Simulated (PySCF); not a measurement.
Gas-phase reaction: Ge2H6 + GeHCl3 + H2 → 3 GeH3Cl

Energies from PySCF, thermal terms from the rigid-rotor harmonic-oscillator model, ideal gas at 1 bar. † marks an energy on the PBE0/def2-TZVP geometry and frequencies; other levels use their own. MP2 freezes the core. All species are closed-shell singlets. B3LYP is the form with VWN-RPA correlation. Ge: all electrons, no relativistic terms. MP2 isn't extrapolated to the basis-set limit; its ΔH°(298 K) is 20.1 kJ in def2-SVP and 28.3 kJ in def2-TZVPP. The harmonic model lacks anharmonicity and excited electronic states, which grow with temperature; levels with a mode under 35 cm⁻¹ are left out. Internal rotation in Ge2H6 is treated as a harmonic vibration of one conformer, which makes the entropy rough.

```
level               ΔE electronic, kJ  ΔH°(298 K), kJ  ΔS°(298 K), J/K  ΔG°(1400 K), kJ
------------------  -----------------  --------------  ---------------  ---------------
B3LYP/def2-TZVP†                    5              11               32              -12
MP2/def2-TZVPP†                    22              28               32                6
PBE/def2-SVP                       20              26               29                6
LDA/def2-TZVP†                     28              34               32               11
ωB97M-V/def2-TZVP†                 14              20               32               -3
```
ΔH° is lowest at B3LYP/def2-TZVP† and highest at LDA/def2-TZVP†. No reference value is set beside these.
